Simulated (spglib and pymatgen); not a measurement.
# Mg4CuNi: one structure

```yaml
crystal:
  lattice:
    - [5.16541, 0.00000, 0.00000]
    - [-2.58270, 4.47338, 0.00000]
    - [0.00000, 0.00000, 13.35891]
  atoms:
    - { symbol: Mg, position: [0.83871, 0.67742, 0.00000] }
    - { symbol: Mg, position: [0.16129, 0.83871, 0.33333] }
    - { symbol: Mg, position: [0.32258, 0.16129, 0.66667] }
    - { symbol: Mg, position: [0.16129, 0.32258, 0.00000] }
    - { symbol: Mg, position: [0.83871, 0.16129, 0.33333] }
    - { symbol: Mg, position: [0.67742, 0.83871, 0.66667] }
    - { symbol: Mg, position: [0.50000, 0.00000, 0.88529] }
    - { symbol: Mg, position: [0.50000, 0.50000, 0.21862] }
    - { symbol: Mg, position: [0.00000, 0.50000, 0.55196] }
    - { symbol: Mg, position: [0.00000, 0.50000, 0.78138] }
    - { symbol: Mg, position: [0.50000, 0.50000, 0.44804] }
    - { symbol: Mg, position: [0.50000, 0.00000, 0.11471] }
    - { symbol: Cu, position: [0.50000, 0.00000, 0.50000] }
    - { symbol: Cu, position: [0.50000, 0.50000, 0.83333] }
    - { symbol: Cu, position: [0.00000, 0.50000, 0.16667] }
    - { symbol: Ni, position: [0.00000, 0.00000, 0.50000] }
    - { symbol: Ni, position: [0.00000, 0.00000, 0.83333] }
    - { symbol: Ni, position: [0.00000, 0.00000, 0.16667] }
```

Compute the reciprocal basis b1, b2, b3 (a_i·b_j = 2π δ_ij).

rows in 1/Å:
```
1.2164  0.7023  0.0000
0.0000  1.4046  0.0000
0.0000  0.0000  0.4703
```

Zone volume 0.8036 Å⁻³.

Reduce the Γ-centred 6×6×2 Monkhorst–Pack mesh by symmetry and time reversal: how many points are left?

14 of 72.

Structure: Materials Project mp-1222193, relaxed with DFT. By spglib and pymatgen, symprec 0.01 Å.
